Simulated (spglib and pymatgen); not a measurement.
Total pair distribution g(r) of the ideal crystal, all pairs weighted alike, broadened by a Gaussian of σ = 0.08 Å:

| r (Å) | g(r) |
|---|---|
| 1.6 | 0.00 |
| 1.7 | 0.02 |
| 1.8 | 0.47 |
| 1.9 | 2.18 |
| 2.0 | 2.20 |
| 2.1 | 0.93 |
| 2.2 | 0.68 |
| 2.3 | 0.51 |
| 2.4 | 1.57 |
| 2.5 | 2.23 |
| 2.6 | 1.69 |
| 2.7 | 0.50 |
| 2.8 | 0.47 |
| 2.9 | 1.59 |
| 3.0 | 1.22 |
| 3.1 | 0.20 |
| 3.2 | 0.01 |
| 3.3 | 0.02 |
| 3.4 | 0.39 |
| 3.5 | 1.88 |
| 3.6 | 2.05 |
| 3.7 | 0.95 |
| 3.8 | 0.82 |
| 3.9 | 0.74 |
| 4.0 | 1.38 |
| 4.1 | 2.05 |
| 4.2 | 1.87 |
| 4.3 | 1.87 |
| 4.4 | 1.12 |
| 4.5 | 0.53 |
| 4.6 | 0.41 |
| 4.7 | 0.10 |
| 4.8 | 0.12 |
| 4.9 | 0.37 |
| 5.0 | 0.75 |
| 5.1 | 1.24 |
| 5.2 | 1.56 |
| 5.3 | 1.22 |
| 5.4 | 1.35 |
| 5.5 | 1.07 |
| 5.6 | 0.54 |
| 5.7 | 0.66 |
| 5.8 | 0.92 |
| 5.9 | 0.59 |
| 6.0 | 1.02 |

Question: To which candidate does the pair distribution belong?
A. Er2Ti2O7, Fd-3m, origin choice 1 (No. 227), a = b = c = 10.0361 Å, α = β = γ = 90.00°
B. BaTiO3, C222₁ (No. 20), a = 5.7768 Å, b = 9.9505 Å, c = 14.0190 Å, α = β = γ = 90.00°
C. Ti(SeO3)2, P2₁/c (No. 14), a = 4.7643 Å, b = 8.3411 Å, c = 6.7997 Å, α = γ = 90.00°, β = 110.73°
D. Ti4Bi2O11, C2/m (No. 12), a = 14.7243 Å, b = 3.7821 Å, c = 10.1587 Å, α = γ = 90.00°, β = 132.78°

Answer: A, Er2Ti2O7, Fd-3m, origin choice 1 (No. 227), a = b = c = 10.0361 Å, α = β = γ = 90.00°

Other candidates: BaTiO3, DFT-relaxed, Materials Project mp-558125; Ti4Bi2O11, DFT-relaxed, Materials Project mp-28962; Ti(SeO3)2, DFT-relaxed, Materials Project mp-29260.

The structure is the DFT-relaxed one (GGA, GGA+U or r2SCAN) of Materials Project entry mp-5889. (spglib and pymatgen; tolerance 0.01 Å.)
